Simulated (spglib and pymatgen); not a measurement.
VSe₂ in P-3m1

Space group P-3m1 (No. 164); a = 3.426 Å, b = 3.426 Å, c = 6.350 Å, α = 90.00°, β = 90.00°, γ = 120.00°

```json
[
 {"atom": "V", "site": "1a", "symmetry": "-3m.", "x": "0.0000", "y": "0.0000", "z": "0.0000"},
 {"atom": "Se", "site": "2d", "symmetry": "3m.", "x": "0.3333", "y": "0.6667", "z": "0.2413"}
]
```

In the conventional cell, repeated periodically, the Se atom at (0.3333, 0.6667, 0.2413) of the first cell is removed; no atom relaxes.

**Question.** Give the symmetry of the changed crystal and its independent sites.

**Answer.** Trigonal, point group 3m (order 6, from 12), Pearson symbol hP2. Geometry alone; nothing is said of energy. Sites in one of the equivalent settings:

Space group P3m1 (No. 156); a = b = 3.4263 Å, c = 6.3497 Å, α = β = 90.00°, γ = 120.00°

```csv
atom,site,symmetry,x,y,z
V,1a,3m.,0.0000,0.0000,0.0000
Se,1c,3m.,0.6667,0.3333,0.7587
```

The structure is the DFT-relaxed one (GGA, GGA+U or r2SCAN) of Materials Project entry mp-694. By spglib and pymatgen, symprec 0.01 Å.
